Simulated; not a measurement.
Potential energy curve for C2H3N, SMILES C(#N)C. The C1–H6 bond (C1 also carries C, H, H; H6 carries nothing else) is stretched with both fragments frozen at the PBE0/def2-TZVP optimised geometry.

Levels: RKS-PBE = restricted PBE/cc-pVTZ run with an electronic-structure code; UKS-PBE = unrestricted PBE/cc-pVTZ; RKS-PBE0 = unnamed code with restricted PBE0/cc-pVTZ; MRCISD+Q = FIC MRCISD+Q on CASSCF(2,2)/cc-pVTZ, frozen core.

Energies relative to the lowest point of each curve near equilibrium, in kcal/mol; the last columns give the difference from MRCISD+Q:

```csv
R / Å,RKS-PBE,UKS-PBE,RKS-PBE0,MRCISD+Q,RKS-PBE − MRCISD+Q,UKS-PBE − MRCISD+Q,RKS-PBE0 − MRCISD+Q
0.88,27.3,27.3,26.4,26.1,1.2,1.2,0.3
0.93,14.5,14.5,13.7,13.5,1.0,1.0,0.2
1.00,4.3,4.3,3.8,3.7,0.6,0.6,0.1
1.02,2.6,2.6,2.2,2.1,0.5,0.5,0.1
1.06,0.5,0.5,0.4,0.3,0.2,0.2,0.0
1.09,0.0,0.0,0.0,0.0,0.0,0.0,0.0
1.13,0.3,0.3,0.6,0.6,-0.3,-0.3,0.0
1.16,1.2,1.2,1.6,1.7,-0.5,-0.5,-0.1
1.22,4.3,4.3,5.1,5.2,-0.9,-0.9,-0.1
1.26,7.1,7.1,8.2,8.3,-1.2,-1.2,-0.1
1.37,16.7,16.7,18.7,18.7,-1.9,-1.9,0.0
1.48,27.7,27.7,30.6,30.3,-2.6,-2.6,0.3
1.64,44.2,44.2,48.5,47.3,-3.2,-3.2,1.1
1.80,59.7,59.7,65.5,62.9,-3.2,-3.2,2.6
1.98,75.1,75.1,82.7,77.6,-2.4,-2.4,5.1
2.15,87.7,87.7,96.8,88.5,-0.8,-0.8,8.4
2.38,101.6,98.5,112.8,98.9,2.8,-0.4,13.9
2.72,116.9,105.3,130.8,107.4,9.5,-2.1,23.5
2.97,124.8,107.2,140.6,110.3,14.6,-3.0,30.3
3.26,131.6,108.3,149.1,111.9,19.7,-3.6,37.2
3.81,139.3,109.0,159.5,112.9,26.4,-3.9,46.6
```

RKS-PBE is furthest from MRCISD+Q at 3.81 (26.4 kcal/mol, above); its mean absolute difference over the points is 4.4 kcal/mol.

UKS-PBE is furthest from MRCISD+Q at 3.81 (-3.9 kcal/mol, below); its mean absolute difference over the points is 1.6 kcal/mol.

RKS-PBE0 is furthest from MRCISD+Q at 3.81 (46.6 kcal/mol, above); its mean absolute difference over the points is 8.1 kcal/mol.

The restricted form behind RKS-PBE, RKS-PBE0 keeps the bonding electrons paired and can't separate into open-shell fragments. The unrestricted determinant behind UKS-PBE is spin-contaminated at 2.15 to 3.81 Å (<S²> up to 1.0, against 0.00 for a pure singlet).
